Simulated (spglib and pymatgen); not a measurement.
```cif
data_Ni4S4Sb4
_chemical_formula_sum 'Ni4 Sb4 S4'
_space_group_name_H-M_alt 'P213'
_space_group_IT_number 198
_space_group_name_Hall 'P 2ac 2ab 3'
_cell_length_a 5.92870
_cell_length_b 5.92870
_cell_length_c 5.92870
_cell_angle_alpha 90.000
_cell_angle_beta 90.000
_cell_angle_gamma 90.000
loop_
_atom_site_label
_atom_site_type_symbol
_atom_site_symmetry_multiplicity
_atom_site_Wyckoff_symbol
_atom_site_fract_x
_atom_site_fract_y
_atom_site_fract_z
_atom_site_occupancy
Ni1 Ni 4 a 0.01654 0.01654 0.01654 1
Sb1 Sb 4 a 0.37216 0.37216 0.37216 1
S1 S 4 a 0.61919 0.61919 0.61919 1
```

List the strongest reflections for Cu Kα radiation (λ = 1.54184 Å).

Simulated powder pattern, Cu Kα, λ = 1.54184 Å (kinematic, ideal powder, no thermal factors, no anomalous dispersion; the 30 strongest lines at most, above 1 %, up to 2θ = 90°):

| 2θ (°) | d (Å) | I/Imax (%) | hkl |
|---|---|---|---|
| 21.19 | 4.192 | 25 | (110) |
| 26.03 | 3.423 | 9.9 | (111) |
| 30.15 | 2.964 | 16 | (200) |
| 33.81 | 2.651 | 100 | (210)+(201) |
| 37.15 | 2.420 | 56 | (211) |
| 43.16 | 2.096 | 12 | (220) |
| 48.56 | 1.875 | 7.7 | (301)+(310) |
| 51.10 | 1.788 | 50 | (311) |
| 53.54 | 1.711 | 12 | (222) |
| 55.92 | 1.644 | 18 | (302)+(320) |
| 58.23 | 1.585 | 30 | (312)+(321) |
| 62.68 | 1.482 | 4.2 | (400) |
| 66.96 | 1.397 | 7.2 | (411)+(330) |
| 69.05 | 1.360 | 1.0 | (331) |
| 71.12 | 1.326 | 4.3 | (420)+(402) |
| 73.15 | 1.294 | 18 | (421)+(412) |
| 75.17 | 1.264 | 5.9 | (332) |
| 79.14 | 1.210 | 2.9 | (422) |
| 83.06 | 1.163 | 8.2 | (510)+(431) |
| 85.01 | 1.141 | 13 | (511)+(333) |
| 88.89 | 1.101 | 20 | (423)+(502) |

The structure is the DFT-relaxed one (GGA, GGA+U or r2SCAN) of Materials Project entry mp-3679. Analysis: spglib and pymatgen, 0.01 Å.
